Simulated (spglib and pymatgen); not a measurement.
Film: ErAlSi, Cmcm (No. 63), a = 3.9564 Å, b = 10.1867 Å, c = 5.6439 Å, α = β = γ = 90.00°.

Substrate: TiO2, P4₂/mnm (No. 136), a = b = 4.5998 Å, c = 2.9592 Å, α = β = γ = 90.00°; face (100).

**Question.** Find a small coincidence cell for low-index faces of ErAlSi on TiO2 (100), and its misfit.

**Answer.** One answer among several that fit: lattice matching after Zur and McGill, cells up to 250 Å², about 3 % in length and 1 % in angle, strain as put on the film; geometry alone, chemistry at the interface ignored.

```
film face  film meshes  substrate meshes  area (Å²)  side 1 (Å)  side 2 (Å)  angle (°)  strain 1 (%)  strain 2 (%)
---------  -----------  ----------------  ---------  ----------  ----------  ---------  ------------  ------------
(100)                4                17      231.4       15.02       15.49       84.1          -1.2          +1.9
(010)               10                16      217.8       12.78       17.42       77.9          -2.7          +0.2
(001)               10                15      204.2        5.47       37.39       86.7          +0.1          +1.2
(110)                3                 7       95.3        5.47       17.42       89.1          +0.1          +2.9
```

TiO2: Coordinates from mp-2657 of the Materials Project (computed, not measured).

Structure: Materials Project mp-1206326, relaxed with DFT. Worked out with spglib and pymatgen to 0.01 Å.
